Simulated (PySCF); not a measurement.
Gas-phase reaction: BH2F + BCl3 + ClF → 2 BHCl2 + 2 F

Method: PySCF energies plus ideal-gas RRHO corrections (1 bar). † marks an energy on the PBE0/def2-TZVP geometry and frequencies; other levels use their own. CCSD(T) freezes the core. 6-31G* has spherical d functions here. Open shells (unrestricted): F (multiplicity 2, electronic degeneracy 6); the rest are closed-shell singlets. Spin-orbit splitting is ignored; it lowers the true energy and changes the entropy of F. BH2F: computed as isolated molecules; such fragments, hydroxides, amides, oligomers or adducts are transient or little studied in the gas. CCSD(T) isn't extrapolated to the basis-set limit; its ΔH°(298 K) is 355.9 kJ in def2-SVP and 400.8 kJ in def2-TZVPP. The harmonic model lacks anharmonicity and excited electronic states, which grow with temperature; levels with a mode under 35 cm⁻¹ are left out.

| level | ΔE electronic, kJ | ΔH°(298 K), kJ | ΔS°(298 K), J/K | ΔG°(1000 K), kJ |
|---|---|---|---|---|
| BLYP/def2-TZVP† | 459 | 456 | 127 | 324 |
| CCSD(T)/def2-SVP† | 359 | 356 | 127 | 224 |
| HF/6-31G* | 138 | 134 | 128 | 1 |
| HF/def2-TZVP† | 156 | 152 | 127 | 20 |
| PBE/def2-TZVP† | 469 | 465 | 127 | 334 |
| PBE0/def2-QZVP† | 413 | 409 | 127 | 277 |
| PBE0/def2-TZVP | 409 | 405 | 127 | 274 |
| ωB97M-V/def2-TZVP† | 429 | 426 | 127 | 294 |
| ωB97X-V/def2-TZVP† | 425 | 421 | 127 | 290 |
ΔH° is lowest at HF/6-31G* and highest at PBE/def2-TZVP†. No reference value is set beside these.
